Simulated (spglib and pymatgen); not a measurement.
```cif
data_Bi8Br36Cs12
_chemical_formula_sum 'Cs12 Bi8 Br36'
_space_group_name_H-M_alt 'C2/c'
_space_group_IT_number 15
_space_group_name_Hall '-C 2yc'
_cell_length_a 14.16559
_cell_length_b 8.20603
_cell_length_c 20.25357
_cell_angle_alpha 90.000
_cell_angle_beta 90.825
_cell_angle_gamma 90.000
loop_
_atom_site_label
_atom_site_type_symbol
_atom_site_symmetry_multiplicity
_atom_site_Wyckoff_symbol
_atom_site_fract_x
_atom_site_fract_y
_atom_site_fract_z
_atom_site_occupancy
Cs1 Cs 8 f 0.16544 0.49168 0.33229 1
Cs2 Cs 4 a 0.00000 0.00000 0.00000 1
Bi1 Bi 8 f 0.16846 0.49469 0.09283 1
Br1 Br 8 f 0.08518 0.24901 0.16425 1
Br2 Br 8 f 0.41384 0.23704 0.33354 1
Br3 Br 4 c 0.25000 0.25000 0.00000 1
Br4 Br 8 f 0.33053 0.48022 0.16979 1
Br5 Br 4 d 0.25000 0.25000 0.50000 1
Br6 Br 4 b 0.00000 0.50000 0.00000 1
```

**Question.** Which lines does a powder of this crystal give with neutron radiation (λ = 1.5401 Å)?

**Answer.** Simulated powder pattern, neutron, λ = 1.5401 Å (kinematic, ideal powder, no thermal factors, coherent scattering alone; the 30 strongest lines at most, above 1 %, up to 2θ = 90°):

```csv
2θ (°),d (Å),I/Imax (%),hkl
15.17,5.833,20,(-1 1 2)
26.38,3.375,29,(006)
26.52,3.358,29,(-4 0 2)+(-2 2 2)
26.64,3.343,54,(222)
30.62,2.917,100,(-2 2 4)
30.99,2.882,49,(404)+(025)
43.60,2.073,26,(-4 0 8)
44.03,2.054,50,(228)
44.09,2.052,25,(040)
44.21,2.046,52,(620)
51.75,1.765,17,(-2 2 10)
51.91,1.760,16,(-6 2 6)
52.11,1.753,15,(046)
52.19,1.751,15,(-4 4 2)
52.53,1.740,16,(626)
54.30,1.688,17,(0 0 12)+(716)
54.60,1.679,18,(-8 0 4)+(-4 4 4)
54.87,1.671,34,(444)
63.74,1.458,26,(-4 4 8)+(-3 3 11)
72.01,1.310,22,(-6 2 12)+(10 2 3)
72.43,1.303,21,(0 4 12)
72.70,1.299,23,(-8 4 4)
72.72,1.299,21,(-2 6 4)
73.04,1.294,21,(6 2 12)
73.30,1.290,23,(10 2 4)
80.24,1.195,18,(-2 2 16)
80.63,1.190,20,(-10 2 8)
81.06,1.185,18,(268)
81.19,1.183,19,(660)
81.54,1.179,19,(848)
```

Coordinates from mp-680674 of the Materials Project (computed, not measured). Analysis: spglib and pymatgen, 0.01 Å.
